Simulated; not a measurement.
Molecule: C₂H₂ (charge 0, singlet). SMILES: [C][CH2]
Coordinates optimised at B3LYP-D3(BJ)/def2-TZVP:
```xyz
4

C      0.0080     0.0026    -0.4744
C     -0.0137    -0.0045     0.8162
H      0.9085     0.2952    -1.0090
H     -0.8741    -0.2838    -1.0421
```
Charge 0, spin multiplicity 1.

Parts of the frozen-core correlation energy in cc-pVDZ (hartree). Frozen orbitals: 2; correlated occupied orbitals by spin: 5 and 5; virtual: 31 and 31. Spin-orbit coupling is left out. Non-relativistic. The restricted reference is unstable.

| term | value |
|---|---|
| reference (HF) | -76.77333 |
| MP2 opposite-spin | -0.17891 |
| MP2 same-spin | -0.05039 |
| CCSD correlation | -0.26053 |
| (T) | -0.00937 |
| CCSDT minus CCSD(T) | -0.00093 |
| CCSDT(Q) minus CCSD(T) | -0.00156 |
| T1 diagnostic | 0.016 |
| largest doubles amplitude | 0.119 |
